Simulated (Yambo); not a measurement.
Yambo run on LiYSe₂ (space group R-3m, No. 166). The wavefunctions are norm-conserving PBE (stringent potentials; Quantum ESPRESSO, 104 Ry, scalar-relativistic) ones on a 4×4×4 mesh (31 occupied bands); a = b = c = 6.7862 Å, α = β = γ = 34.39°.

Yambo input:

```
rim_cut
HF_and_locXC
RandQpts= 1000000
RandGvec= 1 Ry
EXXRLvcs= 104 Ry
VXCRLvcs= 416 Ry
% QPkrange
 1 | 1 | 31 | 32 |
 3 | 3 | 31 | 32 |
 7 | 7 | 31 | 32 |
 13 | 13 | 31 | 32 |
%
```

k points by index: 1 = Γ, 3 = L, 7 = F, 13 = Z.

Table of the .hf output:

```
#    K-point    Band    Eo [eV]    Ehf [eV]    Vxc [eV]    Vnlxc [eV]
#
    1    31    0.000000    -2.208233    -14.23359    -16.44183
    1    32    2.791768    8.189386    -12.04541    -6.647787
    3    31    -0.818988    -3.510252    -13.82029    -16.51155
    3    32    2.113374    6.868216    -11.71610    -6.961259
    7    31    -1.218067    -3.996077    -13.22892    -16.00693
    7    32    1.422905    5.767736    -10.69187    -6.347042
    13    31    -0.338061    -2.794334    -14.12866    -16.58493
    13    32    2.768147    7.648673    -11.36571    -6.485185
```
Exchange alone, without screening.

Spin-orbit coupling is not included.

Geometry relaxed with PBEsol.

The structure is a Materials Project entry; no match was found in the copy of COD used, and its stability was not checked.
